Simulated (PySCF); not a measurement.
Gas-phase reaction: 4 HCHO (formaldehyde) ⇌ C2H6 + 4 O + C2H2 (acetylene)

Computed with PySCF and rigid-rotor harmonic-oscillator thermochemistry at 1 bar. Table values come from the NASA 1993 polynomials. † marks an energy on the PBE0/def2-TZVP geometry and frequencies; other levels use their own. 6-31G* has spherical d functions here. Open shells (unrestricted): O (multiplicity 3, electronic degeneracy 9); the rest are closed-shell singlets. Spin-orbit splitting is ignored; it lowers the true energy and changes the entropy of O. B3LYP is the form with VWN-RPA correlation. The harmonic model lacks anharmonicity and excited electronic states, which grow with temperature; levels with a mode under 35 cm⁻¹ are left out. Internal rotation in C2H6 is treated as a harmonic vibration of one conformer, which makes the entropy rough.

log10 K (1 bar standard state):

```
T (K)  table  B3LYP/6-31G*  HF/6-31G*  HF/def2-TZVP†  PBE/def2-TZVP†  PBE0/def2-TZVP
-----  -----  ------------  ---------  -------------  --------------  --------------
1000   -70.8         -70.6      -26.8          -28.4           -78.1           -69.6
1400   -46.8         -46.7      -15.4          -16.6           -52.0           -46.0
1800   -33.4         -33.3       -9.0           -9.9           -37.5           -32.8
2000   -28.7         -28.6       -6.7           -7.5           -32.4           -28.1
2500   -20.2         -20.1       -2.6           -3.3           -23.1           -19.7
```
Ten kJ in ΔG° is worth 0.52 decades in K at 1000 K and 0.21 at 2500 K.
